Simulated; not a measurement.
**Whose spectrum is this?**

Method: LDA, independent particles, without spin-orbit coupling, line width 0.15 eV (Gaussian); metals get a typed carrier damping. The response is along the first axis of the cell.

| E (eV) | Im ε |
| --- | --- |
| 0.50 | 42.26 |
| 0.75 | 49.80 |
| 1.00 | 45.20 |
| 1.25 | 37.63 |
| 1.50 | 37.52 |
| 1.75 | 39.49 |
| 2.00 | 31.81 |
| 2.25 | 26.11 |
| 2.50 | 19.77 |
| 2.75 | 16.69 |
| 3.00 | 16.18 |
| 3.25 | 16.56 |
| 3.50 | 15.90 |
| 3.75 | 16.11 |
| 4.00 | 15.16 |
| 4.25 | 9.38 |
| 4.50 | 5.48 |
| 4.75 | 3.83 |
| 5.00 | 2.93 |
| 5.25 | 2.44 |
| 5.50 | 2.14 |
| 5.75 | 2.09 |
| 6.00 | 3.14 |
| 6.25 | 4.88 |
| 6.50 | 7.44 |
| 6.75 | 4.86 |
| 7.00 | 3.12 |
| 7.25 | 2.55 |
| 7.50 | 2.45 |
| 7.75 | 1.73 |
| 8.00 | 0.99 |
| 8.25 | 0.70 |
| 8.50 | 0.71 |
| 8.75 | 0.87 |
| 9.00 | 1.78 |
| 9.25 | 3.03 |
| 9.50 | 2.65 |
| 9.75 | 2.92 |
| 10.00 | 2.86 |

**Question.** To which candidate does it belong?
A. TiO2 (I4_1/amd)
B. Ti (P6_3/mmc)
C. CsSiF3 (R3m)
D. CdF2 (Fm-3m)

**Answer.** B. Ti (P6_3/mmc): a metal, with a Drude term, main peak of the conductivity above 1 eV at 1.79 eV. The others: TiO2 (I4_1/amd), least direct gap 2.36 eV, ε∞ = 7.15 along the first axis, strongest peak along the first axis at 3.74 eV; CdF2 (Fm-3m), least direct gap 3.29 eV, ε∞ = 3.08 along the first axis, strongest peak along the first axis at 9.91 eV; CsSiF3 (R3m), least direct gap 3.44 eV, ε∞ = 2.68 along the first axis, strongest peak along the first axis at 4.24 eV.

Cells made by substitution are models, which may or may not match a known phase.

Measured cost of this study's runs, whether or not they are used above (cutoff 420 eV), on shared hosts:

| run | level | formula | atoms | k-mesh | dense mesh | hardware | wall time |
| --- | --- | --- | --- | --- | --- | --- | --- |
| SCF and bands | PBE | Ti | 2 | 9×9×5 | – | 4 threads of Intel Xeon Platinum 8488C (Sapphire Rapids) | 0.79 s |
| SCF and optical response | LDA | Ti | 2 | 11×11×6 | 15×15×7 | 4 threads of Intel Xeon Platinum 8488C (Sapphire Rapids) | 39 s |
| SCF and bands | PBE | TiO2 | 6 | 8×8×8 | – | 4 threads of Arm Neoverse V2 | 4 s |
| SCF and optical response | LDA | TiO2 | 6 | 8×8×8 | 8×8×8 | 4 threads of Arm Neoverse V2 | 26 s |
| SCF and bands | PBE | CdF2 | 3 | 7×7×7 | – | 4 threads of Intel Xeon 6975P-C (Granite Rapids) | 0.46 s |
| SCF and optical response | LDA | CdF2 | 3 | 7×7×7 | 8×8×8 | 4 threads of Intel Xeon 6975P-C (Granite Rapids) | 3.2 s |
| cell relaxation | PBE | CsSiF3 | 5 | 5×5×5 | – | 2 threads of Arm Neoverse V1 | 49 s |
| SCF and bands | PBE | CsSiF3 | 5 | 5×5×5 | – | 2 threads of Arm Neoverse V1 | 11 s |
| SCF and optical response | LDA | CsSiF3 | 5 | 5×5×5 | 6×6×6 | 2 threads of Arm Neoverse V1 | 3.3 min |
